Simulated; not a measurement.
**Unnamed-code run on AlCr₂C (P6_3/mmc, 8 atoms in the cell): self-consistent single point**

Method: PBE, PAW files (plane waves; the unnamed code).

Input:

Input for a build of the unnamed code from before 0.2:
```yaml
crystal:
  lattice:
    - [2.825100, 0.000000, 0.000000]
    - [-1.412550, 2.446608, 0.000000]
    - [0.000000, 0.000000, 12.601370]
  atoms:
    - { symbol: Al, position_ang: [1.412551, 0.815535, 3.150342] }
    - { symbol: Al, position_ang: [-0.000001, 1.631073, 9.451027] }
    - { symbol: Cr, position_ang: [-0.000001, 1.631073, 5.228812] }
    - { symbol: Cr, position_ang: [1.412551, 0.815535, 7.372558] }
    - { symbol: Cr, position_ang: [1.412551, 0.815535, 11.529497] }
    - { symbol: Cr, position_ang: [-0.000001, 1.631073, 1.071873] }
    - { symbol: C, position_ang: [0.000000, 0.000000, 6.300685] }
    - { symbol: C, position_ang: [0.000000, 0.000000, 0.000000] }
basis:
  ecutwfc: 420.0
kpoints:
  mp_grid: { grid: [9, 9, 2] }
hamiltonian:
  xc: pbe
  pseudopotentials: { paw: { folder: ./paw }, kind: paw }
scf:
  occupations: { method: fermi_dirac, width: 0.136 }
output:
  forces: true
  eigenvalues: true
  stress: true
```

Output, abridged:

```
WARN the atoms were moved onto the symmetric positions of the space group found under crystal.symmetry.tolerance 1.0e-5 (fractional …
WARN dft: RAYON_NUM_THREADS=1 ignored (pool sized by the plan → 1); use --threads N
scf.n_bands auto-derived: 44 (N_el = 70.0; filled up to band 35; 43 by the electrons, moments and atoms)
Pseudopotentials: kind: paw
Pseudopotential: Al, paw, valence charge 3
Pseudopotential: Cr, paw, valence charge 14
Pseudopotential: C, paw, valence charge 4
Crystal: 8 atoms, lattice volume = 87.100 Å³
Basis set: ecut = 420 eV, 1735 PW (Γ), exchange–correlation on 40×40×180 points (8 copies of the dense FFT grid, shifted against one another)
Bands: 44, of which v1, the nominal top of the filled ones, is band 35 counted from 1 (34 counted from 0)
Symmetry: 24 space group operations
Space group: P63/mmc (ITA 194), of the structure as read, at distance tolerance 4.4e-5 Å
k-points: 24 of 162
Initial density: superposition of atomic densities (chi_scale 0.1, normalization cell, long waves kept (reshape's long-wave potential 0.29 eV rms))
Initial wavefunctions: pseudopotential atomic-orbital guess
Eigensolver: davidson
Functional: x = pbe(κ = 0.804, μ = 0.2195149727645171), c = pbe(β = 0.06672455060314922)
SCF iter   1: F=—  HF=-15101.971646 eV  |F-HF|=—  |Δ(HF+E_count)|=         —  Δρ=2.70e-1  dr2=7.22e1  ethr=3.10e-3  ⟨swp⟩=5.6  Hψ=3673  notcnv=0
all-band conjugate gradients solve this SCF's bands
preconditioner: auto → Kerker (q_TF=auto, 2.631 Å⁻¹)
SCF iter   2: F=—  HF=-15090.337271 eV  |F-HF|=—  |Δ(HF+E_count)|=    1.16e1  Δρ=5.94e-2  dr2=3.73e0  ethr=3.10e-3  ⟨swp⟩=4.0  Hψ=2849  notcnv=0
SCF iter   3: F=—  HF=-15089.561483 eV  |F-HF|=—  |Δ(HF+E_count)|=   7.76e-1  Δρ=2.05e-2  dr2=2.76e-1  ethr=3.10e-3  ⟨swp⟩=2.2  Hψ=1798  notcnv=0
SCF iter   4: F=—  HF=-15089.524542 eV  |F-HF|=—  |Δ(HF+E_count)|=   3.69e-2  Δρ=3.75e-3  dr2=7.44e-3  ethr=3.94e-4  ⟨swp⟩=2.3  Hψ=1597  notcnv=0
SCF iter   5: F=—  HF=-15089.526616 eV  |F-HF|=—  |Δ(HF+E_count)|=   2.07e-3  Δρ=1.51e-3  dr2=1.51e-3  ethr=1.06e-5  ⟨swp⟩=2.0  Hψ=1397  notcnv=0
SCF iter   6: F=—  HF=-15089.526346 eV  |F-HF|=—  |Δ(HF+E_count)|=   2.70e-4  Δρ=4.68e-4  dr2=1.81e-4  ethr=2.15e-6  ⟨swp⟩=2.0  Hψ=1507  notcnv=0
SCF iter   7: F=—  HF=-15089.526318 eV  |F-HF|=—  |Δ(HF+E_count)|=   2.81e-5  Δρ=1.38e-4  dr2=1.56e-5  ethr=2.58e-7  ⟨swp⟩=2.0  Hψ=1326  notcnv=0
SCF iter   8: F=—  HF=-15089.526287 eV  |F-HF|=—  |Δ(HF+E_count)|=   3.07e-5  Δρ=4.63e-5  dr2=1.87e-6  ethr=2.23e-8  ⟨swp⟩=2.0  Hψ=1443  notcnv=0
SCF iter   9: F=-15089.526287 eV  HF=-15089.526287 eV  |F-HF|=6.14e-8  |Δ(HF+E_count)|=   3.86e-7  Δρ=7.83e-6  dr2=7.74e-8  ethr=1.43e-10  ⟨swp⟩=4.4  Hψ=3961  notcnv=0
SCF 1 converged in 9 iterations: F = -15089.526287 eV  dr2 = 7.74e-8
SCF converged after 9 iterations
Free energy (F): -15089.526287 eV
Harris-Foulkes:  -15089.526287 eV  (|F-HF|=6.14e-8)
Internal energy: -15089.118288 eV  (E = F + TS)
E sigma→0 (E₀):  -15089.322288 eV
Entropy (-TS):   -0.407999 eV (-51.000 meV/atom)
Fermi energy:    15.123949 eV
--- Per-component energies (eV) ---
  E_band       = -718.046361
  E_kinetic    = 1442.483960
  E_local      = -8168.653085  (includes V_loc(G=0)·N_el)
  E_nonlocal   = 235.079088
  E_hartree    = 3823.432196
  E_xc         = -639.150746
  E_vxc        = -772.691709  (∫ρ·V_xc dr)
  E_paw        = -6013.346427  (= ΣΔE_a)
  E_vpaw       = -1101.127729  (= ΣTr[D̂ρ^β])
  E_aug_tail   = 0.003624  (compensation charges beyond the density's cutoff)
  E_ewald      = -5768.966898
  E_smearing   = -0.407999  (= −TS)
  E_closure    = 0.000000  (closes the sum)
  Σ components = -15089.526287   (vs F -15089.526287, Δ=0.00e0)
--- Forces (eV/Å), atoms counted from 1 ---
  atom   1  Al    -0.00000000    -0.00000000    -0.00000000
  atom   2  Al     0.00000000     0.00000000     0.00000000
  atom   3  Cr     0.00000000     0.00000000    -0.01337333
  atom   4  Cr     0.00000000    -0.00000000     0.01337333
  atom   5  Cr     0.00000000    -0.00000000    -0.01337333
  atom   6  Cr     0.00000000     0.00000000     0.01337333
  atom   7  C      0.00000000     0.00000000    -0.00000000
  atom   8  C      0.00000000     0.00000000     0.00000000
  max |Σ_I F_I| component: 1.53e-16 eV/Å
--- Stress (GPa, compression-positive) ---
        3.752811       0.000000      -0.000000
        0.000000       3.752811       0.000000
       -0.000000       0.000000       5.021119
  P = ⅓ Tr σ = 4.1756 GPa (41.756 kbar)
  The stress holds the Pulay correction. Without it, at fixed plane waves, as pw.x and ABINIT print it: P = 4.0280 GPa
--- Band table (eV; the first three rows and the last of 24) ---
  k-point 0: bands = ["-56.7597", "-56.7597", "-56.7055", "-56.7054", "-28.2259", "-28.2243", "-28.0170", "-28.0170", "-28.0169", "-28.0169", "-27.9777", "-27.9777", "-27.9777", "-27.9777", "-27.9235", "-27.9218", "1.6209", "1.7188", "5.4743", [...]
  k-point 1: bands = ["-56.7597", "-56.7597", "-56.7055", "-56.7055", "-28.2251", "-28.2251", "-28.0169", "-28.0169", "-28.0169", "-28.0169", "-27.9777", "-27.9777", "-27.9777", "-27.9777", "-27.9227", "-27.9227", "1.6685", "1.6685", "5.7858", [...]
  k-point 2: bands = ["-56.7538", "-56.7538", "-56.7024", "-56.7024", "-28.2191", "-28.2176", "-28.0567", "-28.0566", "-28.0291", "-28.0291", "-28.0042", "-28.0040", "-27.9815", "-27.9815", "-27.9213", "-27.9197", "1.8379", "1.9233", "5.7751", [...]
  k-point 23: bands = ["-56.6891", "-56.6891", "-56.6891", "-56.6891", "-28.2644", "-28.2644", "-28.2295", "-28.2295", "-28.2295", "-28.2295", "-28.1497", "-28.1497", "-27.9796", "-27.9796", "-27.9788", "-27.9788", "3.9617", "3.9617", "9.2814", [...]
```

The run converged in 9 iterations.

The starting cell comes from a database of computed structures (which also holds hypothetical and non-ambient phases and stackings), without a prior relaxation at this level. Spin polarisation is off. With a pressure of about 4 GPa the cell is away from its equilibrium volume at this level. The unnamed code's pressure includes its estimate of the finite-basis (Pulay) stress.
